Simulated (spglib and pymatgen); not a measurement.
```yaml
crystal:
  lattice:
    - [-2.04106, 2.04106, 4.76921]
    - [2.04106, -2.04106, 4.76921]
    - [2.04106, 2.04106, -4.76921]
  atoms:
    - { symbol: Sm, position: [0.00406, 0.00406, 0.00000] }
    - { symbol: Co, position: [0.66096, 0.66096, 0.00000] }
    - { symbol: Si, position: [0.76119, 0.26119, 0.50000] }
    - { symbol: Si, position: [0.26119, 0.76119, 0.50000] }
    - { symbol: Si, position: [0.42759, 0.42759, 0.00000] }
```

Question: Give the reciprocal lattice vectors (with 2π) and the volume of the Brillouin zone.

Answer: rows in 1/Å:
```
0.0000  1.5392  0.6587
1.5392  0.0000  0.6587
1.5392  1.5392  0.0000
```

Zone volume 3.121 Å⁻³.

Question: Reduce the Γ-centred 15×15×15 Monkhorst–Pack mesh by symmetry and time reversal: how many points are left?

Answer: 288 of 3375.

Structure: Materials Project mp-972659, relaxed with DFT. Analysis: spglib and pymatgen, 0.01 Å.
